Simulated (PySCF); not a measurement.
Gas-phase reaction: 4 C₂H₅F + 2 CHF → C₄H₁₀ (isobutane) + 6 CH₂F

Method: PySCF energies plus ideal-gas RRHO corrections (1 bar). † marks an energy on the PBE0/def2-TZVP geometry and frequencies; other levels use their own. CCSD(T) freezes the core. Open shells (unrestricted): CH₂F (multiplicity 2); the rest are closed-shell singlets. CHF, CH₂F: computed as isolated molecules; such fragments, hydroxides, amides, oligomers or adducts are transient or little studied in the gas. CCSD(T) isn't extrapolated to the basis-set limit. The harmonic model lacks anharmonicity and excited electronic states, which grow with temperature; levels with a mode under 35 cm⁻¹ are left out. Internal rotation in C₂H₅F, C₄H₁₀ (isobutane) is treated as a harmonic vibration of one conformer, which makes the entropy rough.

```tsv
level	ΔE electronic, kJ	ΔH°(298 K), kJ	ΔS°(298 K), J/K	ΔG°(1400 K), kJ
BLYP/def2-TZVP†	451	416	208	102
CCSD(T)/def2-SVP†	488	453	208	139
HF/def2-TZVP†	254	218	208	-96
PBE/def2-SVP	448	415	210	101
PBE0/def2-TZVP	428	393	208	79
LDA/def2-TZVP†	534	499	208	185
ωB97M-V/def2-TZVP†	520	485	208	171
ωB97X-V/def2-TZVP†	501	466	208	152
```
ΔH° is lowest at HF/def2-TZVP† and highest at LDA/def2-TZVP†. No reference value is set beside these.
